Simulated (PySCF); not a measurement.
GeHF2Br, SMILES [F][GeH]([Br])[F]. Atoms are numbered in the order given.

```xyz
5

Ge    -0.7687     0.2997     0.0000
F     -1.4577    -0.4969     1.3701
F     -1.4577    -0.4969    -1.3701
Br     1.4858    -0.0691     0.0000
H     -1.1672     1.7733     0.0000
```
Charge 0, spin multiplicity 1.

Geometry optimised at B3LYP-D3(BJ)/def2-SVP. The structure was generated by enumeration, and PubChem lists no compound with its InChIKey, so it may never have been made.

These are PBE/def2-TZVPD in PySCF values and carry that method's errors.

The molecule is in vacuum.

```yaml
total_energy: -4850.77186 hartree
point_group: Cs
highest_occupied_level: -7.98 eV
lowest_empty_level: -2.45 eV
orbital_gap: 5.54 eV
dipole_moment: 2.08 D
quadrupole, principal values (traceless, Buckingham form, about the centre of nuclear charge): -3.93, -2.95, 6.89 D·Å
mean_static_polarisability: 53.5 bohr³ (7.92 Å³)
polarisability_principal_values: 47.0, 47.4, 65.9 bohr³
```
